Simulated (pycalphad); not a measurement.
**Phase fractions of Al-4.62Sn-5.3Zn (at.%)**

Source of the numbers: pycalphad with the COST 507 light-alloy database (1999); pressure 1 atm. The data set is of 1999 and partly superseded. Amounts are mole fractions of atoms.

```csv
T (°C),liquid,fcc,bct (Sn),hcp (Zn)
627,1.000,-,-,-
587,0.413,0.587,-,-
547,0.159,0.841,-,-
507,0.098,0.902,-,-
467,0.078,0.922,-,-
427,___,___,-,-
387,0.063,0.937,-,-
347,___,___,-,-
307,0.057,0.943,-,-
267,0.055,0.945,-,-
227,0.054,0.946,-,-
187,-,0.949,0.047,0.004
147,-,0.931,0.047,0.022
107,-,0.919,0.046,0.035
```

### Question
Fill in the missing entries.

### Answer

- 427, liquid: 0.068
- 427, fcc: 0.932
- 347, liquid: 0.059
- 347, fcc: 0.941
